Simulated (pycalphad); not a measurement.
**Effect of Fe content in Ti-Fe**

Computed with pycalphad from the COST 507 light-alloy database (1999), at 1 atm. The database dates from 1999; later assessments differ in places, in temperatures and in the compounds included. Phase fractions are per mole of atoms. Diffusion is slow at the low end, where real alloys seldom reach equilibrium.

```tsv
alloy	liquidus (K)	first solid	solidus (K)	phases at 725 K
Ti-16.96Fe (wt.%)	?	bcc	?	?
Ti-25.14Fe (wt.%)	1472	bcc	1354	hcp 0.55, FETI 0.45
Ti-33.12Fe (wt.%)	1371	FETI	1349	FETI 0.60, hcp 0.40
Ti-48.53Fe (wt.%)	1578	FETI	1349	FETI 0.89, hcp 0.11
```

**Question.** What belongs in the gaps?

**Answer.** 
- Ti-16.96Fe (wt.%), liquidus (K): 1640
- Ti-16.96Fe (wt.%), solidus (K): 1467
- Ti-16.96Fe (wt.%), phases at 725 K: hcp 0.70, FETI 0.30

Database names, with the compositions (at.%) that they take in these runs: FETI: Ti 50 Fe 50.
